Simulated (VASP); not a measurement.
# Lattice of GaPPt5 across functionals and dispersion corrections, part 2 of 3

Wanted: equilibrium cells of GaPPt5 at many levels, with their cost. The start is a computed cell from the Materials Project.

VASP 6.6.1, plane waves and PAW; the level of theory is named at each step.

Still holding for the runs below: The k-mesh is coarse for a metal.

So far. Step 2 (Relaxation with LDA): It ends with a largest force of 0.009 eV/Å and a pressure of -0.01 GPa. The conventional cell has a = 3.881 and c = 6.831 Å.

## 3. Relaxation with PBEsol

This step: PBEsol; plane waves and PAW (Ga_d, P, Pt) (VASP 6.6.1).

PBEsol restores the gradient expansion of exchange and is tuned for the cells of solids.

Input file INCAR:

```
SYSTEM = GaPPt5
PREC = Accurate
ENCUT = 520
EDIFF = 1E-06
NELM = 100
ISMEAR = -1
SIGMA = 0.05
LREAL = .FALSE.
ALGO = Normal
GGA = PS
NBANDS = 42
LASPH = .TRUE.
LORBIT = 11
LWAVE = .FALSE.
LCHARG = .FALSE.
KPAR = 8
IBRION = 2
NSW = 60
ISIF = 3
EDIFFG = -0.01
```

Input file POSCAR:

```
GaPPt5
1.0
    3.9176303600      0.0000000000      0.0000000000
    0.0000000000      3.9176303600      0.0000000000
    0.0000000000      0.0000000000      6.8845979100
Ga P Pt
1 1 5
Direct
    0.5000000000      0.5000000000      0.0000000000
    0.0000000000      0.0000000000      0.5000000000
    0.0000000000      0.5000000000      0.2899181300
    0.0000000000      0.5000000000      0.7100818700
    0.5000000000      0.0000000000      0.2899181300
    0.5000000000      0.0000000000      0.7100818700
    0.0000000000      0.0000000000      0.0000000000
```

Input file KPOINTS:

```
Automatic mesh
0
Gamma
6 6 4
0 0 0
```

The projector-augmented-wave data sets are Ga_d, P and Pt (PBE family, release 64).

The run is started by

```console
$ mpirun -np 8 vasp_std
```

Log:

```text
[banner, memory and clock lines left out]
running    8 mpi-ranks, on    1 nodes
 distrk:  each k-point on    1 cores,    8 groups
 distr:  one band on    1 cores,    1 groups

 POSCAR found type information on POSCAR GaP Pt
 POSCAR found :  3 types and       7 ions
 [... a notice as in an earlier step ...]

 [... a notice as in an earlier step ...]

 LDA part: xc-table for (Slater+PW92), standard interpolation
 POSCAR, INCAR and KPOINTS ok, starting setup
 FFT: planning ... GRIDC
 FFT: planning ... GRID_SOFT
 FFT: planning ... GRID
 WAVECAR not read
 entering main loop
       N       E                     dE             d eps       ncg     rms          rms(c)
DAV:   1     0.620888851194E+03    0.62089E+03   -0.31918E+04  2824   0.206E+03
DAV:   2     0.260317490649E+02   -0.59486E+03   -0.56417E+03  2800   0.557E+02
DAV:   3    -0.461709393627E+02   -0.72203E+02   -0.68476E+02  2882   0.139E+02
DAV:   4    -0.495838038604E+02   -0.34129E+01   -0.33634E+01  2924   0.324E+01
DAV:   5    -0.496808190390E+02   -0.97015E-01   -0.96794E-01  3278   0.513E+00    0.283E+01
DAV:   6    -0.475674210355E+02    0.21134E+01   -0.74255E+00  2772   0.153E+01    0.141E+01
DAV:   7    -0.474384346688E+02    0.12899E+00   -0.11280E+00  3184   0.895E+00    0.617E+00
DAV:   8    -0.473459241747E+02    0.92510E-01   -0.70874E-01  2760   0.683E+00    0.267E+00
DAV:   9    -0.473149730593E+02    0.30951E-01   -0.11446E-01  2812   0.250E+00    0.430E-01
DAV:  10    -0.473143713548E+02    0.60170E-03   -0.82101E-03  3432   0.634E-01    0.216E-01
DAV:  11    -0.473143501159E+02    0.21239E-04   -0.11111E-03  2802   0.212E-01    0.660E-02
DAV:  12    -0.473143211855E+02    0.28930E-04   -0.17787E-04  2938   0.112E-01    0.254E-02
DAV:  13    -0.473143208510E+02    0.33450E-06   -0.11449E-05  3330   0.265E-02    0.510E-03
DAV:  14    -0.473143202520E+02    0.59903E-06   -0.87217E-07  1502   0.542E-03
   1 F= -.47314320E+02 E0= -.47308326E+02  d E =-.473143E+02
 curvature:   0.00 expect dE= 0.000E+00 dE for cont linesearch  0.000E+00
 trial: gam= 0.00000 g(F)=  0.318E-03 g(S)=  0.112E+00 ort = 0.000E+00 (trialstep = 0.100E+01)
 search vector abs. value=  0.112E+00
 bond charge predicted
       N       E                     dE             d eps       ncg     rms          rms(c)
DAV:   1    -0.487170584922E+02   -0.14027E+01   -0.27942E+01  2748   0.379E+01    0.910E+00
DAV:   2    -0.473547749405E+02    0.13623E+01   -0.37831E+00  2838   0.145E+01    0.265E+00
DAV:   3    -0.472608349213E+02    0.93940E-01   -0.26403E-01  3516   0.373E+00    0.140E+00
DAV:   4    -0.472435332791E+02    0.17302E-01   -0.57359E-02  3474   0.175E+00    0.575E-01
DAV:   5    -0.472399242618E+02    0.36090E-02   -0.13983E-02  3030   0.917E-01    0.291E-01
DAV:   6    -0.472394349895E+02    0.48927E-03   -0.16150E-03  3010   0.334E-01    0.146E-01
DAV:   7    -0.472394217077E+02    0.13282E-04   -0.56804E-04  3232   0.144E-01    0.386E-02
DAV:   8    -0.472393994499E+02    0.22258E-04   -0.77383E-05  2862   0.606E-02    0.107E-02
DAV:   9    -0.472394002296E+02   -0.77969E-06   -0.42848E-06  2878   0.121E-02
   2 F= -.47239400E+02 E0= -.47233872E+02  d E =0.749200E-01
[...]
3 F= -.47332007E+02 E0= -.47326140E+02  d E =-.176864E-01
[...]
4 F= -.47332008E+02 E0= -.47326143E+02  d E =-.176873E-01
[...]
5 F= -.47332126E+02 E0= -.47326271E+02  d E =-.118679E-03
 trial-energy change:   -0.000119  1 .order   -0.000118   -0.000155   -0.000081
 step:   1.7915(harm=  1.7915)  dis= 0.00238  next Energy=   -47.332169 (dE=-0.161E-03)
 bond charge predicted
       N       E                     dE             d eps       ncg     rms          rms(c)
DAV:   1    -0.473321965911E+02   -0.69970E-04   -0.38027E-02  2530   0.771E-01    0.629E-02
DAV:   2    -0.473321955931E+02    0.99798E-06   -0.62344E-04  3570   0.143E-01    0.313E-02
DAV:   3    -0.473321745962E+02    0.20997E-04   -0.56798E-05  2728   0.479E-02    0.230E-02
DAV:   4    -0.473321685096E+02    0.60865E-05   -0.20816E-05  2994   0.318E-02    0.628E-03
DAV:   5    -0.473321681000E+02    0.40967E-06   -0.21340E-06  1846   0.102E-02
   6 F= -.47332168E+02 E0= -.47326322E+02  d E =-.160505E-03
 curvature:  -0.91 expect dE=-0.132E-04 dE for cont linesearch -0.195E-07
 trial: gam=-0.02435 g(F)=  0.612E-07 g(S)=  0.144E-04 ort =-0.198E-05 (trialstep = 0.105E+01)
 search vector abs. value=  0.147E-04
 reached required accuracy - stopping structural energy minimisation
```

The job ended after 53 s (8 MPI ranks of Intel Xeon 6975P-C (Granite Rapids), shared host; peak memory 2.5 GiB).

From OUTCAR (step 3):

```text
The static configuration has the point symmetry D_4h.

 Found     30 irreducible k-points:

   NELECT =      68.0000    total number of electrons

 E-fermi :  10.9018

 k-point     1 :       0.0000    0.0000    0.0000
  band No.  band energies     occupation
    ...
     30       9.3983      2.00000
     31       9.5563      2.00000
     32       9.7686      2.00000
     33       9.7686      2.00000
     34      10.9309      0.71703
     35      10.9753      0.37378
     36      12.4656      0.00000
     37      12.4897      0.00000
     38      15.0286      0.00000
     39      15.0286      0.00000
    ...

 k-point     2 :       0.1667    0.0000    0.0000
  band No.  band energies     occupation
    ...
     30       9.1261      2.00000
     31       9.2366      2.00000
     32       9.3568      2.00000
     33       9.6577      2.00000
     34      10.4551      1.99974
     35      11.5612      0.00000
     36      12.1446      0.00000
     37      13.2821      0.00000
     38      13.9772      0.00000
     39      14.3266      0.00000
    ...

  Total        0.0261627      0.0261627      0.0268396      0.0000000     -0.0000000      0.0000000
  in kB        0.4027384      0.4027384      0.4131581      0.0000000     -0.0000000      0.0000000
  external PRESSURE =       0.4062116 kB  Pullay stress =       0.0000000 kB

  energy-cutoff  :      520.00
  volume of cell :      104.08
      direct lattice vectors                 reciprocal lattice vectors
     3.896137878  0.000000000 -0.000000000     0.256664428 -0.000000000 -0.000000000
     0.000000000  3.896137878 -0.000000000    -0.000000000  0.256664428  0.000000000
     0.000000000 -0.000000000  6.856497079     0.000000000  0.000000000  0.145847069

 POSITION                                       TOTAL-FORCE (eV/Angst)
 -----------------------------------------------------------------------------------
      1.94807      1.94807     -0.00000        -0.000000     -0.000000      0.000000
      0.00000      3.89614      3.42825        -0.000000     -0.000000      0.000000
      3.89614      1.94807      1.99080        -0.000000      0.000000     -0.000563
      0.00000      1.94807      4.86570         0.000000     -0.000000      0.000563
      1.94807     -0.00000      1.99080        -0.000000      0.000000     -0.000563
      1.94807      3.89614      4.86570         0.000000     -0.000000      0.000563
      0.00000      3.89614     -0.00000        -0.000000     -0.000000      0.000000
 -----------------------------------------------------------------------------------
    total drift:                                0.000000      0.000000      0.000000

  FREE ENERGIE OF THE ION-ELECTRON SYSTEM (eV)
  ---------------------------------------------------
  free  energy   TOTEN  =       -47.3321681000 eV

  energy  without entropy=      -47.3204761786  energy(sigma->0) =      -47.32632214

 total charge
# of ion       s       p       d       tot
------------------------------------------
    1        0.795   0.677  10.056  11.529
    2        0.963   1.380   0.000   2.343
    3        0.634   0.648   8.180   9.461
    4        0.634   0.648   8.180   9.461
    5        0.634   0.648   8.180   9.461
    6        0.634   0.648   8.180   9.461
    7        0.615   0.575   8.187   9.377
--------------------------------------------------
tot          4.908   5.224  50.962  61.094

[... 8 parts as in an earlier step ...]

[... 5 further parts left out ...]
```

CONTCAR:

```
GaPPt5
   1.00000000000000
     3.8961378781487408    0.0000000000000000   -0.0000000000000000
     0.0000000000000000    3.8961378781487408   -0.0000000000000000
     0.0000000000000000   -0.0000000000000000    6.8564970791886681
  Ga              P               Pt
     1     1     5
Direct
     0.5000000000000000    0.5000000000000000    0.0000000000000000
     0.0000000000000000    1.0000000000000000    0.5000000000000000
     1.0000000000000000    0.5000000000000000    0.2903521648843392
     0.0000000000000000    0.5000000000000000    0.7096478351156609
     0.5000000000000000    0.0000000000000000    0.2903521648843392
     0.5000000000000000    1.0000000000000000    0.7096478351156609
     0.0000000000000000    1.0000000000000000    0.0000000000000000
```

The PAW data sets were made with PBE, which is usual practice but a small mismatch for other functionals.

The steps of the relaxation:

```csv
step,energy less that of the first step (eV),largest force (eV/Å),pressure (GPa),volume (Å³)
1,0.0000,0.0406,-3.53,105.66
2,0.0749,0.0044,8.98,100.66
3,-0.0177,0.0272,-0.03,104.11
4,-0.0177,0.0269,0.06,104.08
5,-0.0178,0.0139,0.04,104.08
6,-0.0178,0.0006,0.04,104.08
```

```csv
"conventional cell, symmetrised",before,after,change
a (Å),3.918,3.896,-0.5 %
b (Å),3.918,3.896,-0.5 %
c (Å),6.885,6.856,-0.4 %
volume (Å³/atom),15.09,14.87,-1.5 %
```

The relaxed structure:

```xyz
7
Lattice="3.8961 0.0000 0.0000 0.0000 3.8961 0.0000 0.0000 0.0000 6.8565" Properties=species:S:1:pos:R:3 pbc="T T T"
Ga    1.9481    1.9481    0.0000
P     0.0000    0.0000    3.4282
Pt    0.0000    1.9481    1.9908
Pt    0.0000    1.9481    4.8657
Pt    1.9481    0.0000    1.9908
Pt    1.9481    0.0000    4.8657
Pt    0.0000    0.0000    0.0000
```

Numbers from this step:

- free energy (TOTEN): -47.33 eV
- energy at zero smearing: -47.33 eV
- Fermi energy: 10.90 eV
- pressure: 0.04062 GPa
- SCF cycles over all ionic steps: 46

It ends at 14.87 Å³/atom, -1.5 % from the start, with 0.04 GPa left. The conventional cell has a = 3.896 and c = 6.856 Å.

## 4. Relaxation with r2SCAN

This step: r2SCAN; plane waves and PAW (Ga_d, P, Pt) (VASP 6.6.1).

r2SCAN adds the kinetic-energy density, costs more than a GGA and is run with LASPH.

Edit INCAR of step 3 so:

```diff
@@ -9,5 +9,5 @@
 ALGO = Normal
-GGA = PS
+METAGGA = R2SCAN
+LASPH = .TRUE.
 NBANDS = 42
-LASPH = .TRUE.
 LORBIT = 11
```

POSCAR is that of step 3.

KPOINTS is that of step 3.

The run is started by

```console
$ mpirun -np 8 vasp_std
```

Log:

```text
[banner, memory and clock lines left out]
running    8 mpi-ranks, on    1 nodes
[...]
[... a notice as in an earlier step ...]

 [... a notice as in an earlier step ...]

 LDA part: xc-table for (None), standard interpolation
 POSCAR, INCAR and KPOINTS ok, starting setup
[...]
entering main loop
       N       E                     dE             d eps       ncg     rms          rms(c)
DAV:   1     0.393230430672E+03    0.39323E+03   -0.32966E+04  2824   0.213E+03
DAV:   2    -0.220698412614E+03   -0.61393E+03   -0.58182E+03  2784   0.578E+02
DAV:   3    -0.296335958599E+03   -0.75638E+02   -0.71883E+02  2900   0.145E+02
DAV:   4    -0.299863549910E+03   -0.35276E+01   -0.34874E+01  2862   0.335E+01
[...]
DAV:  13    -0.281387973744E+03    0.96135E-05   -0.25865E-05  3160   0.326E-02    0.102E-02
DAV:  14    -0.281387967682E+03    0.60621E-05   -0.23886E-06  2080   0.936E-03    0.401E-03
DAV:  15    -0.281387967907E+03   -0.22562E-06   -0.22388E-07  1428   0.268E-03
   1 F= -.28138797E+03 E0= -.28138218E+03  d E =-.281388E+03
[... from here on, the cycles between the ionic steps are left out ...]
   2 F= -.28138837E+03 E0= -.28138259E+03  d E =-.399810E-03
   3 F= -.28138835E+03 E0= -.28138258E+03  d E =-.385869E-03
   4 F= -.28138854E+03 E0= -.28138278E+03  d E =-.189782E-03
   5 F= -.28138855E+03 E0= -.28138278E+03  d E =-.192119E-03
   6 F= -.28138855E+03 E0= -.28138278E+03  d E =-.191649E-03
   7 F= -.28138855E+03 E0= -.28138278E+03  d E =-.191609E-03
   8 F= -.28138857E+03 E0= -.28138281E+03  d E =-.285863E-04
 trial-energy change:   -0.000029  1 .order   -0.000020   -0.000034   -0.000006
 step:   0.4216(harm=  0.4741)  dis= 0.00014  next Energy=  -281.388574 (dE=-0.288E-04)
 reached required accuracy - stopping structural energy minimisation
```

The job ended after 3 min (8 MPI ranks; peak memory 2.6 GiB; 20 min of CPU time).

OUTCAR, selected parts (step 4):

```text
  Total        0.0236876      0.0236876     -0.0168854      0.0000000      0.0000000      0.0000000
  in kB        0.3589761      0.3589761     -0.2558907      0.0000000      0.0000000      0.0000000
  external PRESSURE =       0.1540205 kB  Pullay stress =       0.0000000 kB

 POSITION                                       TOTAL-FORCE (eV/Angst)
 -----------------------------------------------------------------------------------
      1.95707      1.95707      0.00000         0.000000     -0.000000      0.000000
      3.91414     -0.00000      3.45036         0.000000     -0.000000      0.000000
      0.00000      1.95707      2.00473         0.000000     -0.000000      0.002892
      0.00000      1.95707      4.89600        -0.000000      0.000000     -0.002892
      1.95707     -0.00000      2.00473         0.000000     -0.000000      0.002892
      1.95707     -0.00000      4.89600        -0.000000      0.000000     -0.002892
      3.91414      0.00000      0.00000         0.000000     -0.000000      0.000000
 -----------------------------------------------------------------------------------
    total drift:                                0.000000      0.000000      0.000000

  FREE ENERGIE OF THE ION-ELECTRON SYSTEM (eV)
  ---------------------------------------------------
  free  energy   TOTEN  =      -281.3885739719 eV

  energy  without entropy=     -281.3770499068  energy(sigma->0) =     -281.38281194

[... 2 parts as in an earlier step ...]

[... 2 further parts left out ...]
[key lines of the parts left out:]
E-fermi :  10.6383
```

Relaxation path:

```csv
step,energy less that of the first step (eV),largest force (eV/Å),pressure (GPa),volume (Å³)
1,0.0000,0.0428,0.11,105.66
2,-0.0004,0.0238,-0.22,105.82
3,-0.0004,0.0184,-0.32,105.86
4,-0.0006,0.0042,-0.09,105.76
5,-0.0006,0.0025,-0.07,105.76
6,-0.0006,0.0006,-0.03,105.74
7,-0.0006,0.0029,-0.08,105.75
8,-0.0006,0.0029,0.02,105.72
```

```csv
"conventional cell, symmetrised",before,after,change
a (Å),3.918,3.914,-0.1 %
b (Å),3.918,3.914,-0.1 %
c (Å),6.885,6.901,+0.2 %
volume (Å³/atom),15.09,15.10,+0.1 %
```

The relaxed structure:

```cif
data_structure
_symmetry_space_group_name_H-M 'P 1'
_symmetry_Int_Tables_number 1
_cell_length_a 3.9141
_cell_length_b 3.9141
_cell_length_c 6.9007
_cell_angle_alpha 90.000
_cell_angle_beta 90.000
_cell_angle_gamma 90.000
_cell_volume 105.72
loop_
_atom_site_label
_atom_site_type_symbol
_atom_site_fract_x
_atom_site_fract_y
_atom_site_fract_z
_atom_site_occupancy
Ga1 Ga 0.50000 0.50000 0.00000 1
P2 P 0.00000 0.00000 0.50000 1
Pt3 Pt 0.00000 0.50000 0.29051 1
Pt4 Pt 0.00000 0.50000 0.70949 1
Pt5 Pt 0.50000 0.00000 0.29051 1
Pt6 Pt 0.50000 0.00000 0.70949 1
Pt7 Pt 0.00000 0.00000 0.00000 1
```

It ends at 15.10 Å³/atom, +0.1 % from the start, with 0.02 GPa left. The conventional cell has a = 3.914 and c = 6.901 Å.

(Continued in part 3 of 3.)

[Lines on the potential files, build, host, timing and source positions are cut from VASP's logs without a mark.]

[Logs are printed without paths, hosts, clocks, repeated set-up lines and the standing remarks that a program may print on its own settings, such as how far it seeks lower states.]

[Hosts, paths, dates, database ids (printed as entryN), source tags and the programs' standing remarks are cut or masked in the printed files.]

[A measured line is paired with the nearest computed mode of its activity, which favours agreement.]

[In band tables of VASP the shares of atoms and orbitals are scaled to a sum of 1 inside the atoms' spheres.]
